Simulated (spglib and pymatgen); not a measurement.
**CeCu5Ag structure problem**

```
CELL_PARAMETERS angstrom
      8.23893     0.00000     0.00000
      0.00000     5.04741     0.00000
      0.00000     0.00000    10.36649
ATOMIC_POSITIONS crystal
  Ce 0.75749 0.25000 0.06428
  Ce 0.24251 0.75000 0.93572
  Ce 0.74251 0.75000 0.56428
  Ce 0.25749 0.25000 0.43572
  Cu 0.31473 0.25000 0.75208
  Cu 0.68527 0.75000 0.24792
  Cu 0.18527 0.75000 0.25208
  Cu 0.81473 0.25000 0.74792
  Cu 0.05559 0.25000 0.89491
  Cu 0.94441 0.75000 0.10509
  Cu 0.44441 0.75000 0.39491
  Cu 0.55559 0.25000 0.60509
  Cu 0.40970 0.25000 0.98384
  Cu 0.59030 0.75000 0.01616
  Cu 0.09030 0.75000 0.48384
  Cu 0.90970 0.25000 0.51616
  Cu 0.93490 0.49862 0.31248
  Cu 0.06510 0.50138 0.68752
  Cu 0.56510 0.50138 0.81248
  Cu 0.43490 0.49862 0.18752
  Cu 0.43490 0.00138 0.18752
  Cu 0.56510 0.99862 0.81248
  Cu 0.06510 0.99862 0.68752
  Cu 0.93490 0.00138 0.31248
  Ag 0.64078 0.25000 0.36075
  Ag 0.35922 0.75000 0.63925
  Ag 0.85922 0.75000 0.86075
  Ag 0.14078 0.25000 0.13925
```

**Question.** Give it as an XYZ file.

**Answer.** 
```xyz
28
Lattice="8.2389 0.0000 0.0000 0.0000 5.0474 0.0000 0.0000 0.0000 10.3665" Properties=species:S:1:pos:R:3 pbc="T T T"
Ce     6.2409     1.2619     0.6664
Ce     1.9980     3.7856     9.7001
Ce     6.1175     3.7856     5.8496
Ce     2.1214     1.2619     4.5169
Cu     2.5930     1.2619     7.7964
Cu     5.6459     3.7856     2.5701
Cu     1.5264     3.7856     2.6132
Cu     6.7125     1.2619     7.7533
Cu     0.4580     1.2619     9.2771
Cu     7.7809     3.7856     1.0894
Cu     3.6615     3.7856     4.0938
Cu     4.5775     1.2619     6.2727
Cu     3.3755     1.2619    10.1990
Cu     4.8634     3.7856     0.1675
Cu     0.7440     3.7856     5.0157
Cu     7.4950     1.2619     5.3508
Cu     7.7026     2.5167     3.2393
Cu     0.5364     2.5307     7.1272
Cu     4.6558     2.5307     8.4226
Cu     3.5831     2.5167     1.9439
Cu     3.5831     0.0070     1.9439
Cu     4.6558     5.0404     8.4226
Cu     0.5364     5.0404     7.1272
Cu     7.7026     0.0070     3.2393
Ag     5.2793     1.2619     3.7397
Ag     2.9596     3.7856     6.6268
Ag     7.0791     3.7856     8.9230
Ag     1.1599     1.2619     1.4435
```

Structure: Materials Project mp-1194241, relaxed with DFT. Analysis: spglib and pymatgen, 0.01 Å.
